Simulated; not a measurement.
Input for the program: R-B3LYP-D3(BJ)/def2-TZVP on acetylene (SMILES C#C).

Input for the program:
```yaml
crystal:
  periodic: [false, false, false]
  atoms:
    - {symbol: C, position_ang: [0.58458254, 0.06566551, -0.10109351]}
    - {symbol: C, position_ang: [-0.58456679, -0.06573650, 0.10110804]}
    - {symbol: H, position_ang: [1.61265361, 0.18111890, -0.27875635]}
    - {symbol: H, position_ang: [-1.61266937, -0.18104791, 0.27874182]}
basis:
  gaussian:
    orbitals: def2-TZVP
hamiltonian:
  xc: b3lyp
  dispersion: d3bj
relax: {f_tol: 0.003, max_steps: 120}
scf: {lower_state_search: off}
```

What total energy does the run end on?

-77.3668 hartree.
